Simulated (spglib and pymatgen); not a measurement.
# Yb2Zn17 in R-3m

Space group R-3m, hexagonal axes (No. 166); a = b = 9.070 Å, c = 13.141 Å, α = β = 90.00°, γ = 120.00°

```csv
atom,site,symmetry,x,y,z
Yb,6c,3m,0.0000,0.0000,0.3370
Zn,9d,.2/m,0.5000,0.5000,0.5000
Zn,18f,.2,0.0000,0.2992,0.0000
Zn,18h,.m,0.0082,0.5041,0.1536
Zn,6c,3m,0.0000,0.0000,0.1039
```

Q: What layers does a cut along (001) meet, and what is the surface unit cell?

A: Surface mesh 9.070 Å × 9.070 Å, angle 120.0°, area 71.25 Å². The stacking repeats (up to a lateral shift) every 4.380 Å. Layers (atoms within 0.1 Å grouped), per mesh:

| layer | height (Å) | atoms | gap to next (Å) |
|---|---|---|---|
| 1 | 0.00 | Zn | 0.65 |
| 2 | 0.65 | Zn3 | 0.17 |
| 3 | 0.83 | Zn3 | 0.17 |
| 4 | 1.00 | Zn3 | 0.65 |
| 5 | 1.65 | Zn | 1.37 |
| 6 | 3.02 | Yb2 Zn6 | 1.37 |

The structure is the DFT-relaxed one (GGA, GGA+U or r2SCAN) of Materials Project entry mp-568437. Worked out with spglib and pymatgen to 0.01 Å.
